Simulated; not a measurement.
DFT, PBE, plane waves, the program's default PAW files: unreconstructed Si(100) slab of 4 layers, 2x2, atoms displaced (Si16), unrelaxed, 16 atoms. Basis and mesh were picked for this test and aren't claimed converged.

| Item | Value |
|---|---|
| cell | 7.68, 7.68, 14.07 Å; 90, 90, 90° |
| distance to the nearest atom | 2.29 to 2.39 Å |
| task | single point |
| k mesh | 4×4×1 |
| hamiltonian.xc | pbe |
| kind of files | paw |
| scf.occupations.method | gaussian |
| scf.occupations.width | 0.1 eV |
| output.forces | true |
| binding of workers (--pin) | off |
| k-point pools (--kpoint-pools) | 1 |
| memory maximum (--max-ram) | 8GiB |
| accuracy | medium (default) |
| basis.precision | auto (default) |
| basis.xc_grid | 2 (default) |
| scf.eigensolver.kind | auto (default) |
| scf.convergence.dr2_threshold | 1e-07 (default) |
| scf.lower_state_search | light (default) |
| k-points after symmetry | 10 |
| bands at the start | 48 |
| electrons | 64 |
| plane waves at Γ | 16211 |
| cutoff (eV) | 420 |
| FFT grid | 54×54×96 |
| symmetry operations | 1 |

Settings of this run: scf.mixing.algorithm = anderson, scf.mixing.preconditioner = auto, scf.mixing.ndim = 1, scf.algorithm = auto; 4 threads.

```
iteration  dr2 (eV)    Hψ
---------  --------  ----
1           9.09e-2  2796
2           1.76e-2   943
3           3.13e-3   699
4           1.32e-3   724
5           4.90e-4   724
6           2.61e-4   726
7           1.53e-4   725
8           1.05e-4   754
9           7.79e-5   778
10          6.20e-5   957
11          5.09e-5   803
12          4.22e-5   867
13          3.53e-5   799
14          2.95e-5   798
…                 …     …
26          5.42e-6   795
27          4.87e-6   799
28          4.40e-6   794
29          4.00e-6   793
30          3.65e-6   796
31          3.36e-6   796
32          3.10e-6   798
33          2.88e-6   793
…                 …     …
43          1.86e-6   816
44          1.83e-6   819
45          1.82e-6   812
46          1.81e-6   813
47          1.80e-6  1333
48          8.57e-7  3281
49          1.94e-8  1660
50          1.95e-8  1769
```

It converged after 50 SCF iterations (all cycles of the run, searches included).

Task: The cycle is slow. Which setting should be changed?

Result: This is not unique; one that fits is scf.mixing.ndim = not set (7 SCF iterations (all cycles of the run, searches included)) or scf.mixing.ndim = 4 (7 SCF iterations (all cycles of the run, searches included)) or scf.mixing.ndim = 16 (7 SCF iterations (all cycles of the run, searches included)), all else kept. The first change moves the result by: energy under 0.001 meV/atom, forces (largest component) 0.048 meV/Å. Counts are of single runs.

Keys are those of the program.
